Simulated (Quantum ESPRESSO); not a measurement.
# KSrBr3 (cubic perovskite type): gap and tunnelling decay against the lattice constant, part 3 of 4

How does squeezing or stretching KSrBr3 (cubic perovskite type) change its quality as a tunnel barrier?

Quantum ESPRESSO 7.5; plane-wave DFT, PBE, GBRV ultrasoft pseudopotentials.

So far: Set-up; SCF with pw.x, a = 5.603 Å; Complex band structure, a = 5.603 Å; Ground state, a = 5.782 Å.

The structure was built from a prototype and need not be the compound's stable phase.

## (5) Complex bands with pwcond.x, a = 5.782 Å

Level of this step: complex band structure by pwcond; plane-wave DFT, PBE, GBRV ultrasoft pseudopotentials (Quantum ESPRESSO).

a1.cbs.in reads:

```
&inputcond
  outdir = './out'
  prefixl = 'a1.scf'
  band_file = 'a1.cbs'
  ikind = 0
  ewind = 4.0
  epsproj = 1e-05
  nz1 = 7
  energy0 = 5.98
  denergy = -0.23
/
3
  0.00000000 0.00000000 1.00000000
  0.50000000 0.00000000 1.00000000
  0.50000000 0.50000000 1.00000000
31
```

The run is started by

```bash
$ OMP_NUM_THREADS=1 mpirun -n 4 pwcond.x -in a1.cbs.in > a1.cbs.out
```

The log of the run:

```text
[banner, memory and clock lines left out]
Program PWCOND v.7.5 starts
[citation notice left out]

[...]
./out/a1.scf.save/

[...]
negative rho (up, down):  6.512E-02 0.000E+00
     Reading collected, re-writing distributed wavefunctions

===== INPUT FILE containing the left lead =====

     GEOMETRY:

     lattice parameter (alat)  =      10.9264  a.u.
     the volume                =    1304.4603 (a.u.)^3
     the cross section         =     119.3861 (a.u.)^2
     l of the unit cell        =       1.0000 (alat)
[...]
0.0625947  -0.0000000  -0.6900000
   0.0625947  -0.0000000  -0.6900000
 Left moving states:
   k1(2pi/a)   k2(2pi/a)   E-Ef (eV)
  -0.0625947  -0.0000000  -0.6900000
  -0.0625947  -0.0000000  -0.6900000

---  E-Ef =   -0.9200000  k =    0.5000000   0.5000000
---  ie =         31  ik =          3
 Nchannels of the left tip =            3
 Right moving states:
   k1(2pi/a)   k2(2pi/a)   E-Ef (eV)
  -0.0235645   0.0000000  -0.9200000
  -0.0235645   0.0000000  -0.9200000
  -0.1117940   0.0000000  -0.9200000
 Left moving states:
   k1(2pi/a)   k2(2pi/a)   E-Ef (eV)
   0.0235645   0.0000000  -0.9200000
   0.0235645   0.0000000  -0.9200000
   0.1117940   0.0000000  -0.9200000

[...]
```

It took 4.8 min on 4 MPI ranks of AMD EPYC 9R45, shared host; peak memory 0.54 GiB; 19 min of CPU time.

Numbers from this step:

- peak of the smallest κ at the zone centre: 0.289 Å⁻¹
- peak of the smallest κ at (1/2, 0): 0.331 Å⁻¹
- peak of the smallest κ at (1/2, 1/2): 0.358 Å⁻¹

K across = (0, 0) in the cell's reciprocal vectors; values within 0.0025 1/Å of each other count once, columns are sorted by size at each energy, a dash where no further value was kept. The Im kz of the slowest decaying states by energy, zero at the highest filled level of the SCF mesh:

```csv
energy (eV),decay 1 (Å⁻¹),decay 2 (Å⁻¹),decay 3 (Å⁻¹)
-0.92,0.09,0.366,0.416
-0.69,0.161,0.421,0.974
-0.23,0.023,0.052,0.397
0.00,0.141,0.294,0.467
0.46,0.219,0.401,0.508
0.69,0.241,0.428,0.509
1.15,0.269,0.457,0.503
1.38,0.278,0.464,0.497
1.61,0.285,0.467,0.488
2.07,0.289,0.464,0.576
2.30,0.287,0.449,0.459
2.76,0.272,0.417,0.441
2.99,0.256,0.4,0.429
3.45,0.194,0.37,0.397
3.68,0.133,0.357,0.376
3.91,0.345,0.353,0.49
4.37,0.294,0.323,0.452
4.60,0.255,0.312,0.429
5.06,0.133,0.289,0.301
5.29,0.275,0.341,0.463
5.75,0.243,0.255,0.302
5.98,0.19,0.217,0.292
```

## (6) Self-consistent run, a = 5.961 Å

a2.scf.in reads:

```
&control
  prefix = 'a2.scf'
  outdir = './out'
  pseudo_dir = './pseudo'
  calculation = 'scf'
  tprnfor = .true.
/
&system
  ibrav = 0
  nat = 5
  ntyp = 3
  ecutwfc = 40
  ecutrho = 200
  occupations = 'fixed'
  nbnd = 24
/
&electrons
  conv_thr = 1e-09
  mixing_beta = 0.6
  electron_maxstep = 120
/
ATOMIC_SPECIES
  K   39.0983  k_pbe_v1.4.uspp.F.UPF
  Br  79.9040  br_pbe_v1.4.uspp.F.UPF
  Sr  87.6200  sr_pbe_v1.uspp.F.UPF
CELL_PARAMETERS angstrom
  5.96100000000000 0.00000000000000 0.00000000000000
  0.00000000000000 5.96100000000000 0.00000000000000
  0.00000000000000 0.00000000000000 5.96100000000000
ATOMIC_POSITIONS crystal
  K   0.000000000000 0.000000000000 0.000000000000
  Br  0.500000000000 0.500000000000 0.000000000000
  Sr  0.500000000000 0.500000000000 0.500000000000
  Br  0.500000000000 0.000000000000 0.500000000000
  Br  0.000000000000 0.500000000000 0.500000000000
K_POINTS automatic
  6 6 6 0 0 0
```

The run is started by

```bash
$ OMP_NUM_THREADS=1 mpirun -n 4 pw.x -nk 4 -in a2.scf.in > a2.scf.out
```

The log of the run:

```text
[banner, memory and clock lines left out]
Program PWSCF v.7.5 starts
[...]
Message from routine setup:
[...]
number of electrons       =        40.00
     number of Kohn-Sham states=           24
     kinetic-energy cutoff     =      40.0000  Ry
     charge density cutoff     =     200.0000  Ry
[...]
number of k points=    20
[...]
Dense  grid:    68243 G-vectors     FFT dimensions: (  54,  54,  54)
[...]
negative rho (up, down):  6.145E-02 0.000E+00
     Starting wfcs are   33 randomized atomic wfcs
[...]
negative rho (up, down):  6.114E-02 0.000E+00
[...]
estimated scf accuracy    <       0.15682855 Ry
[...]
negative rho (up, down):  6.199E-02 0.000E+00
[...]
estimated scf accuracy    <       0.01403090 Ry
[...]
negative rho (up, down):  6.260E-02 0.000E+00
[...]
estimated scf accuracy    <       0.00130152 Ry
[...]
negative rho (up, down):  6.260E-02 0.000E+00
[...]
estimated scf accuracy    <       0.00005655 Ry
[...]
negative rho (up, down):  6.255E-02 0.000E+00
[...]
estimated scf accuracy    <       0.00000180 Ry
[...]
negative rho (up, down):  6.253E-02 0.000E+00
[...]
estimated scf accuracy    <       0.00000008 Ry
[...]
negative rho (up, down):  6.253E-02 0.000E+00
[...]
estimated scf accuracy    <       0.00000002 Ry
[...]
negative rho (up, down):  6.253E-02 0.000E+00
[...]
estimated scf accuracy    <          2.0E-09 Ry
[...]
negative rho (up, down):  6.253E-02 0.000E+00
[...]
highest occupied, lowest unoccupied level (ev):     0.8957    4.6313
!    total energy              =    -268.37799910 Ry
     estimated scf accuracy    <          1.1E-10 Ry
[...]
one-electron contribution =     -78.91418847 Ry
     hartree contribution      =      50.17535108 Ry
     xc contribution           =    -105.88204617 Ry
     ewald contribution        =    -133.75711554 Ry
     convergence has been achieved in   9 iterations
     negative rho (up, down):  6.253E-02 0.000E+00
[...]
Total force =     0.000000     Total SCF correction =     0.000000
[...]
```

The job ended after 11 s (4 MPI ranks; peak memory 0.5 GiB; 43 s of CPU time).

This step gave:

| Item | Value |
| --- | --- |
| free energy | -3651.4687 eV |
| valence top, on the run's zero | 0.8957 eV |
| conduction bottom, on the run's zero | 4.631 eV |
| gap by band count | 3.736 eV |

The run needed 9 iterations to bring the estimated error under 1e-09 Ry.

## (7) Complex band structure, a = 5.961 Å

a2.cbs.in, as its differences from the input of step 5:

```diff
@@ -2,4 +2,4 @@
   outdir = './out'
-  prefixl = 'a1.scf'
-  band_file = 'a1.cbs'
+  prefixl = 'a2.scf'
+  band_file = 'a2.cbs'
   ikind = 0
```

The run is started by

```bash
$ OMP_NUM_THREADS=1 mpirun -n 4 pwcond.x -in a2.cbs.in > a2.cbs.out
```

The log of the run:

```text
[banner, memory and clock lines left out]
Program PWCOND v.7.5 starts
[citation notice left out]

[...]
./out/a2.scf.save/

[...]
negative rho (up, down):  6.253E-02 0.000E+00
     Reading collected, re-writing distributed wavefunctions

===== INPUT FILE containing the left lead =====

     GEOMETRY:

     lattice parameter (alat)  =      11.2647  a.u.
     the volume                =    1429.4006 (a.u.)^3
     the cross section         =     126.8925 (a.u.)^2
     l of the unit cell        =       1.0000 (alat)
[...]
0.0116487  -0.0000000  -0.6900000
   0.0116487  -0.0000000  -0.6900000
 Left moving states:
   k1(2pi/a)   k2(2pi/a)   E-Ef (eV)
  -0.0116487  -0.0000000  -0.6900000
  -0.0116487  -0.0000000  -0.6900000

---  E-Ef =   -0.9200000  k =    0.5000000   0.5000000
---  ie =         31  ik =          3
 Nchannels of the left tip =            3
 Right moving states:
   k1(2pi/a)   k2(2pi/a)   E-Ef (eV)
  -0.0927489   0.0000000  -0.9200000
  -0.0927489   0.0000000  -0.9200000
  -0.1056339   0.0000000  -0.9200000
 Left moving states:
   k1(2pi/a)   k2(2pi/a)   E-Ef (eV)
   0.0927489   0.0000000  -0.9200000
   0.0927489   0.0000000  -0.9200000
   0.1056338   0.0000000  -0.9200000

[...]
```

It took 4.1 min on 4 MPI ranks; peak memory 0.56 GiB.

Read from the output:

```
peak of the smallest κ at the zone centre : 0.294 Å⁻¹
energy of the peak at the zone centre     : 1.84 eV
peak of the smallest κ at (1/2, 0)        : 0.338 Å⁻¹
peak of the smallest κ at (1/2, 1/2)      : 0.367 Å⁻¹
```

K across = (0, 0) in the cell's reciprocal vectors; values within 0.0025 1/Å of each other count once, columns are sorted by size at each energy, a dash where no further value was kept. Table of Im kz of the slowest decaying states by energy, zero at the highest filled level of the SCF mesh:

```csv
energy (eV),decay 1 (Å⁻¹),decay 2 (Å⁻¹),decay 3 (Å⁻¹)
-0.92,0.159,0.342,0.495
-0.69,0.346,0.412,1.02
-0.23,0.053,0.126,0.378
0.00,0.157,0.308,0.468
0.46,0.233,0.417,0.517
0.69,0.254,0.444,0.519
1.15,0.28,0.475,0.512
1.38,0.288,0.483,0.505
1.61,0.293,0.486,0.496
2.07,0.293,0.471,0.484
2.30,0.289,0.456,0.478
2.76,0.267,0.422,0.46
2.99,0.247,0.405,0.448
3.45,0.168,0.372,0.416
3.68,0.077,0.358,0.395
3.91,0.344,0.372,0.503
4.37,0.313,0.319,0.463
4.60,0.274,0.305,0.44
5.06,0.156,0.276,0.341
5.29,0.259,0.351,0.477
5.75,0.218,0.262,0.308
5.98,0.188,0.196,0.312
```

K across = (1/2, 0) in the cell's reciprocal vectors; values within 0.0025 1/Å of each other count once, columns are sorted by size at each energy, a dash where no further value was kept. Im kz of the slowest decaying states against energy, zero at the highest filled level of the SCF mesh:

```csv
energy (eV),decay 1 (Å⁻¹),decay 2 (Å⁻¹),decay 3 (Å⁻¹)
-0.92,0.027,0.256,0.334
-0.69,0.077,0.203,0.391
-0.46,0.479,0.556,0.919
-0.23,0.124,0.182,0.533
0.00,0.057,0.205,0.312
0.23,0.246,0.286,0.379
0.46,0.273,0.405,0.423
0.69,0.292,0.452,0.521
0.92,0.307,0.472,0.617
1.15,0.317,0.485,0.625
1.38,0.325,0.493,0.625
1.61,0.331,0.498,0.622
1.84,0.335,0.499,0.617
2.07,0.337,0.497,0.611
2.30,0.338,0.492,0.603
2.76,0.335,0.476,0.582
2.99,0.331,0.465,0.569
3.22,0.327,0.451,0.554
3.45,0.321,0.435,0.538
3.68,0.313,0.416,0.52
3.91,0.303,0.395,0.5
4.14,0.291,0.37,0.478
4.37,0.276,0.342,0.454
4.60,0.258,0.308,0.428
4.83,0.232,0.267,0.4
5.06,0.195,0.215,0.355
5.29,0.134,0.137,0.144
5.52,0.311,0.4,0.547
5.75,0.282,0.375,0.5
5.98,0.09,0.253,0.327
```

K across = (1/2, 1/2) in the cell's reciprocal vectors; values within 0.0025 1/Å of each other count once, columns are sorted by size at each energy, a dash where no further value was kept. Im kz of the slowest decaying states against energy, zero at the highest filled level of the SCF mesh:

```csv
energy (eV),decay 1 (Å⁻¹),decay 2 (Å⁻¹),decay 3 (Å⁻¹)
-0.92,0.553,0.859,0.934
-0.69,0.151,0.6,0.883
-0.23,0.258,0.648,0.81
0.00,0.019,0.074,0.286
0.46,0.323,0.366,0.67
0.69,0.336,0.446,0.67
1.15,0.353,0.617,0.661
1.38,0.358,0.653,0.671
1.61,0.363,0.643,0.672
2.07,0.367,0.618,0.667
2.30,0.367,0.603,0.662
2.76,0.364,0.566,0.646
2.99,0.361,0.544,0.636
3.45,0.353,0.492,0.612
3.68,0.347,0.462,0.598
3.91,0.34,0.428,0.582
4.37,0.323,0.342,0.545
4.60,0.284,0.313,0.524
5.06,0.036,0.288,0.473
5.29,0.273,0.443,0.496
5.75,0.235,0.365,0.395
5.98,0.072,0.21,0.309
```

## (8) Self-consistent run, a = 6.14 Å

a3.scf.in, as its differences from the input of step 6:

```diff
@@ -1,3 +1,3 @@
 &control
-  prefix = 'a2.scf'
+  prefix = 'a3.scf'
   outdir = './out'
@@ -26,5 +26,5 @@
 CELL_PARAMETERS angstrom
-  5.96100000000000 0.00000000000000 0.00000000000000
-  0.00000000000000 5.96100000000000 0.00000000000000
-  0.00000000000000 0.00000000000000 5.96100000000000
+  6.14000000000000 0.00000000000000 0.00000000000000
+  0.00000000000000 6.14000000000000 0.00000000000000
+  0.00000000000000 0.00000000000000 6.14000000000000
 ATOMIC_POSITIONS crystal
```

The run is started by

```bash
$ OMP_NUM_THREADS=1 mpirun -n 4 pw.x -nk 4 -in a3.scf.in > a3.scf.out
```

The log of the run:

```text
[banner, memory and clock lines left out]
Program PWSCF v.7.5 starts
[...]
Message from routine setup:
[...]
number of electrons       =        40.00
     number of Kohn-Sham states=           24
     kinetic-energy cutoff     =      40.0000  Ry
     charge density cutoff     =     200.0000  Ry
[...]
number of k points=    20
[...]
Dense  grid:    74653 G-vectors     FFT dimensions: (  54,  54,  54)
[...]
negative rho (up, down):  6.318E-02 0.000E+00
     Starting wfcs are   33 randomized atomic wfcs
[...]
negative rho (up, down):  6.281E-02 0.000E+00
[...]
estimated scf accuracy    <       0.17523610 Ry
[...]
negative rho (up, down):  6.369E-02 0.000E+00
[...]
estimated scf accuracy    <       0.01668826 Ry
[...]
negative rho (up, down):  6.437E-02 0.000E+00
[...]
estimated scf accuracy    <       0.00145216 Ry
[...]
negative rho (up, down):  6.441E-02 0.000E+00
[...]
estimated scf accuracy    <       0.00005951 Ry
[...]
negative rho (up, down):  6.435E-02 0.000E+00
[...]
estimated scf accuracy    <       0.00000151 Ry
[...]
negative rho (up, down):  6.434E-02 0.000E+00
[...]
estimated scf accuracy    <       0.00000006 Ry
[...]
negative rho (up, down):  6.433E-02 0.000E+00
[...]
estimated scf accuracy    <          9.9E-09 Ry
[...]
negative rho (up, down):  6.433E-02 0.000E+00
[...]
highest occupied, lowest unoccupied level (ev):     0.3509    3.9633
!    total energy              =    -268.37339127 Ry
     estimated scf accuracy    <          7.9E-10 Ry
[...]
one-electron contribution =     -85.03794398 Ry
     hartree contribution      =      52.30921875 Ry
     xc contribution           =    -105.78698432 Ry
     ewald contribution        =    -129.85768172 Ry
     convergence has been achieved in   8 iterations
     negative rho (up, down):  6.433E-02 0.000E+00
[...]
Total force =     0.000000     Total SCF correction =     0.000000
[...]
```

It took 9.9 s on 4 MPI ranks; peak memory 0.66 GiB.

Numbers from this step:

```
free energy                          : -3651.4060 eV
valence top, on the run's zero       : 0.3509 eV
conduction bottom, on the run's zero : 3.963 eV
gap by band count                    : 3.612 eV
```

## (9) Complex band structure, a = 6.14 Å

a3.cbs.in, as its differences from the input of step 7:

```diff
@@ -2,4 +2,4 @@
   outdir = './out'
-  prefixl = 'a2.scf'
-  band_file = 'a2.cbs'
+  prefixl = 'a3.scf'
+  band_file = 'a3.cbs'
   ikind = 0
```

The run is started by

```bash
$ OMP_NUM_THREADS=1 mpirun -n 4 pwcond.x -in a3.cbs.in > a3.cbs.out
```

The log of the run:

```text
[banner, memory and clock lines left out]
Program PWCOND v.7.5 starts
[citation notice left out]

[...]
./out/a3.scf.save/

[...]
negative rho (up, down):  6.433E-02 0.000E+00
     Reading collected, re-writing distributed wavefunctions

===== INPUT FILE containing the left lead =====

     GEOMETRY:

     lattice parameter (alat)  =      11.6029  a.u.
     the volume                =    1562.0744 (a.u.)^3
     the cross section         =     134.6277 (a.u.)^2
     l of the unit cell        =       1.0000 (alat)
[...]
-0.0434561   0.0000000  -0.6900000
  -0.0434561   0.0000000  -0.6900000
 Left moving states:
   k1(2pi/a)   k2(2pi/a)   E-Ef (eV)
   0.0434561   0.0000000  -0.6900000
   0.0434561   0.0000000  -0.6900000

---  E-Ef =   -0.9200000  k =    0.5000000   0.5000000
---  ie =         31  ik =          3
 Nchannels of the left tip =            3
 Right moving states:
   k1(2pi/a)   k2(2pi/a)   E-Ef (eV)
  -0.1149171   0.0000000  -0.9200000
  -0.1772526   0.0000000  -0.9200000
  -0.1772526   0.0000000  -0.9200000
 Left moving states:
   k1(2pi/a)   k2(2pi/a)   E-Ef (eV)
   0.1149171   0.0000000  -0.9200000
   0.1772526   0.0000000  -0.9200000
   0.1772526   0.0000000  -0.9200000

[...]
```

Run time: 5 min. Hardware: 4 MPI ranks; peak memory 0.61 GiB; 20 min of CPU time.

This step gave:

- peak of the smallest κ at the zone centre: 0.298 Å⁻¹
- energy of the peak at the zone centre: 1.61 eV
- peak of the smallest κ at (1/2, 0): 0.343 Å⁻¹
- peak of the smallest κ at (1/2, 1/2): 0.374 Å⁻¹

K across = (0, 0) in the cell's reciprocal vectors; values within 0.0025 1/Å of each other count once, columns are sorted by size at each energy, a dash where no further value was kept. Table of Im kz of the slowest decaying states by energy, zero at the highest filled level of the SCF mesh:

```csv
energy (eV),decay 1 (Å⁻¹),decay 2 (Å⁻¹),decay 3 (Å⁻¹)
-0.92,0.181,0.2,0.308
-0.69,0.14,0.399,0.438
-0.46,0.452,0.891,1.06
-0.23,0.06,0.136,0.353
0.00,0.169,0.317,0.468
0.23,0.216,0.388,0.518
0.46,0.245,0.431,0.525
0.69,0.265,0.46,0.527
0.92,0.28,0.479,0.525
1.15,0.289,0.492,0.52
1.38,0.295,0.5,0.513
1.61,0.298,0.503,0.608
1.84,0.298,0.491,0.504
2.07,0.295,0.477,0.501
2.30,0.288,0.461,0.495
2.76,0.26,0.425,0.477
2.99,0.234,0.406,0.464
3.22,0.195,0.389,0.449
3.45,0.131,0.372,0.431
3.68,0.356,0.41,0.53
3.91,0.34,0.386,0.512
4.14,0.325,0.358,0.493
4.37,0.31,0.325,0.472
4.60,0.285,0.294,0.448
4.83,0.235,0.276,0.421
5.06,0.162,0.257,0.349
5.29,0.235,0.355,0.485
5.52,0.21,0.226,0.313
5.75,0.179,0.26,0.327
5.98,0.136,0.186,0.324
```

(Part 3 of 4 ends here.)

[Logs are printed without paths, hosts, clocks, repeated set-up lines and the standing remarks that a program may print on its own settings, such as how far it seeks lower states.]

[Hosts, paths, dates, database ids (printed as entryN), source tags and the programs' standing remarks are cut or masked in the printed files.]

[Maps of the electrostatic potential energy from the unnamed code leave out the sawtooth potential of an applied field or a dipole correction, so their vacuum need not be flat; planar profiles and work functions include it.]
